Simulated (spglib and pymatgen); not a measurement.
```cif
data_Ga9Ru3Tb3
_chemical_formula_sum 'Tb3 Ga9 Ru3'
_space_group_name_H-M_alt 'Pm-3m'
_space_group_IT_number 221
_space_group_name_Hall '-P 4 2 3'
_cell_length_a 6.39180
_cell_length_b 6.39180
_cell_length_c 6.39180
_cell_angle_alpha 90.000
_cell_angle_beta 90.000
_cell_angle_gamma 90.000
loop_
_atom_site_label
_atom_site_type_symbol
_atom_site_symmetry_multiplicity
_atom_site_Wyckoff_symbol
_atom_site_fract_x
_atom_site_fract_y
_atom_site_fract_z
_atom_site_occupancy
Tb1 Tb 3 c 0.00000 0.50000 0.50000 1
Ga1 Ga 1 b 0.50000 0.50000 0.50000 1
Ga2 Ga 8 g 0.20850 0.20850 0.20850 1
Ru1 Ru 3 d 0.00000 0.00000 0.50000 1
```

Compute the powder pattern for Cu Kα radiation (λ = 1.54184 Å).

Simulated powder pattern, Cu Kα, λ = 1.54184 Å (kinematic, ideal powder, no thermal factors, no anomalous dispersion; the 30 strongest lines at most, above 1 %, up to 2θ = 90°):

```tsv
2θ (°)	d (Å)	I/Imax (%)	hkl
19.64	4.520	7.9	(110)
24.12	3.690	1.3	(111)
27.92	3.196	9.4	(200)
31.29	2.858	15	(210)
34.37	2.609	8.8	(211)
39.89	2.260	100	(220)
42.43	2.131	7.4	(300)+(221)
44.84	2.021	7.4	(310)
49.39	1.845	4.8	(222)
51.55	1.773	2.8	(320)
57.69	1.598	13	(400)
59.64	1.550	7.0	(322)+(410)
61.56	1.507	1.1	(411)+(330)
65.28	1.429	9.9	(420)
67.11	1.395	1.9	(421)
68.90	1.363	4.4	(332)
72.44	1.305	23	(422)
74.18	1.278	2.9	(430)+(500)
75.90	1.254	2.1	(431)+(510)
81.01	1.187	5.5	(520)+(432)
82.69	1.167	2.8	(521)
86.04	1.130	6.4	(440)
87.71	1.113	1.1	(522)+(441)
89.38	1.096	4.0	(530)+(433)
```

The structure is the DFT-relaxed one (GGA, GGA+U or r2SCAN) of Materials Project entry mp-1104461. Analysis: spglib and pymatgen, 0.01 Å.
